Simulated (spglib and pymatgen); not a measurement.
```cif
data_Ba8In4Se10Te4
_chemical_formula_sum 'Ba8 In4 Te4 Se10'
_space_group_name_H-M_alt 'P4/mbm'
_space_group_IT_number 127
_space_group_name_Hall '-P 4 2ab'
_cell_length_a 8.76223
_cell_length_b 8.76223
_cell_length_c 11.49247
_cell_angle_alpha 90.000
_cell_angle_beta 90.000
_cell_angle_gamma 90.000
loop_
_atom_site_label
_atom_site_type_symbol
_atom_site_symmetry_multiplicity
_atom_site_Wyckoff_symbol
_atom_site_fract_x
_atom_site_fract_y
_atom_site_fract_z
_atom_site_occupancy
Ba1 Ba 4 g 0.15744 0.34256 0.00000 1
Ba2 Ba 4 e 0.00000 0.00000 0.28479 1
In1 In 4 f 0.00000 0.50000 0.34527 1
Te1 Te 4 h 0.18003 0.31997 0.50000 1
Se1 Se 8 k 0.34148 0.15852 0.19820 1
Se2 Se 2 a 0.00000 0.00000 0.00000 1
```

Problem. Treat the ions as point charges Ba +2, In +3, Te -2, Se -2: what are the Madelung potentials and the lattice sum per formula unit?

Solution. Ewald energy -239.08 eV per Ba4In2Te2Se5 (-23067 kJ/mol). Potentials: Ba (4g) -16.66 V, Ba (4e) -14.57 V, In (4f) -22.10 V, Te (4h) 17.01 V, Se (8k) 15.99 V, Se (2a) 12.36 V (zero of potential: the cell average). This is the point-charge term alone, without repulsion, polarisation or covalency.

Coordinates from mp-1193105 of the Materials Project (computed, not measured). Worked out with spglib and pymatgen to 0.01 Å.
